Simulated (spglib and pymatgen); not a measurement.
## MgPH13O9 in R3

Space group R3, hexagonal axes (No. 146); a = b = 8.893 Å, c = 9.239 Å, α = β = 90.00°, γ = 120.00°

```tsv
atom	site	symmetry	x	y	z
Mg	3a	3.	0.0000	0.0000	0.9795
H	3a	3.	0.0000	0.0000	0.3491
H	9b	1	0.4143	0.0138	0.1975
H	9b	1	0.5072	0.1450	0.0681
H	9b	1	0.2924	0.1874	0.1414
H	9b	1	0.1994	0.3023	0.1465
P	3a	3.	0.0000	0.0000	0.5016
O	9b	1	0.1852	0.0510	0.5525
O	9b	1	0.4761	0.1414	0.1731
O	9b	1	0.1933	0.1959	0.1042
```

### Question
Which tensor components does the point group allow?

### Answer
```
Property                                                                                                             Result
------------------------  -------------------------------------------------------------------------------------------------
Point group                                                                                                               3
Centre of inversion                                                                                                      no
Chiral (Sohncke) group                                                                                                  yes
Spontaneous polarisation                                                                              allowed, components z
Dielectric tensor                                                                     2 independent; non-zero ε11, ε22, ε33
Piezoelectric tensor                6 independent; non-zero d11, d12, d14, d15, d16, d21, d22, d24, d25, d26, d31, d32, d33
Elastic tensor            7 independent; non-zero C11, C12, C13, C14, C15, C22, C23, C24, C25, C33, C44, C46, C55, C56, C66
```

(Cartesian frame: a along x, b in the xy plane; Voigt indices.)

The structure is the DFT-relaxed one (GGA, GGA+U or r2SCAN) of Materials Project entry mp-1190717. Analysis: spglib and pymatgen, 0.01 Å.
